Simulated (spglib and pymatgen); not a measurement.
# Yb2AlGe3: a form to analyse

Space group Pnma (No. 62); a = 6.928 Å, b = 4.196 Å, c = 18.326 Å, α = β = γ = 90.00°

| atom | site | symmetry | x | y | z |
|---|---|---|---|---|---|
| Yb | 4c | .m. | 0.1655 | 0.2500 | 0.9201 |
| Yb | 4c | .m. | 0.1866 | 0.2500 | 0.7011 |
| Al | 4c | .m. | 0.4634 | 0.2500 | 0.0613 |
| Ge | 4c | .m. | 0.2423 | 0.2500 | 0.5363 |
| Ge | 4c | .m. | 0.4964 | 0.2500 | 0.3158 |
| Ge | 4c | .m. | 0.1322 | 0.2500 | 0.3116 |

Q: Which lines does a powder of this crystal give with neutron radiation (λ = 1.5401 Å)?

A: Simulated powder pattern, neutron, λ = 1.5401 Å (kinematic, ideal powder, no thermal factors, coherent scattering alone; the 30 strongest lines at most, above 1 %, up to 2θ = 90°):

| 2θ (°) | d (Å) | I/Imax (%) | hkl |
|---|---|---|---|
| 25.73 | 3.459 | 16 | (013) |
| 28.82 | 3.095 | 14 | (113) |
| 31.63 | 2.825 | 33 | (114) |
| 31.99 | 2.795 | 12 | (106) |
| 32.40 | 2.761 | 22 | (015) |
| 33.51 | 2.671 | 42 | (210) |
| 33.87 | 2.644 | 50 | (211) |
| 34.95 | 2.564 | 100 | (115)+(212) |
| 39.29 | 2.291 | 36 | (008)+(206) |
| 41.77 | 2.160 | 22 | (303) |
| 43.06 | 2.098 | 52 | (020) |
| 46.42 | 1.954 | 43 | (305) |
| 48.64 | 1.870 | 22 | (217) |
| 51.53 | 1.772 | 12 | (1 0 10) |
| 52.57 | 1.739 | 22 | (218) |
| 57.50 | 1.601 | 21 | (410)+(317) |
| 59.69 | 1.547 | 35 | (028)+(226) |
| 61.27 | 1.511 | 16 | (2 1 10)+(1 1 11) |
| 61.54 | 1.505 | 23 | (323) |
| 65.17 | 1.430 | 50 | (325)+(129) |
| 69.07 | 1.358 | 19 | (3 1 10) |
| 69.34 | 1.354 | 15 | (1 2 10) |
| 71.86 | 1.312 | 16 | (418) |
| 71.87 | 1.312 | 36 | (1 1 13) |
| 72.84 | 1.297 | 12 | (230) |
| 73.05 | 1.294 | 14 | (231) |
| 73.68 | 1.284 | 30 | (135)+(232) |
| 75.02 | 1.265 | 25 | (514) |
| 79.58 | 1.203 | 19 | (3 0 13)+(1 0 15) |
| 86.04 | 1.129 | 11 | (238) |

Coordinates from mp-864676 of the Materials Project (computed, not measured). Worked out with spglib and pymatgen to 0.01 Å.
